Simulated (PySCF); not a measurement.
Gas-phase reaction: 2 C2F6 = 2 C2F5 + F2

Energies from PySCF, thermal terms from the rigid-rotor harmonic-oscillator model, ideal gas at 1 bar. † marks an energy on the PBE0/def2-TZVP geometry and frequencies. MP2 and CCSD(T) freeze the core. Open shells (unrestricted): C2F5 (multiplicity 2); the rest are closed-shell singlets. C2F5: computed as isolated molecules; such fragments, hydroxides, amides, oligomers or adducts are transient or little studied in the gas. MP2 isn't extrapolated to the basis-set limit. CCSD(T) isn't extrapolated to the basis-set limit.

r2SCAN/def2-TZVP† gives ΔH°(298 K) = 858 kJ.

Problem. What do PBE/def2-TZVP†, CCSD(T)/def2-SVP†, MP2/def2-TZVPP† give?

Solution. PBE/def2-TZVP†: 830 kJ; CCSD(T)/def2-SVP†: 904 kJ; MP2/def2-TZVPP†: 929 kJ. For scale, ΔH°(298 K) is 858 kJ at this level, 900 kJ at ωB97M-V/def2-TZVP†, and runs from 796 to 942 kJ over the 18 levels computed.
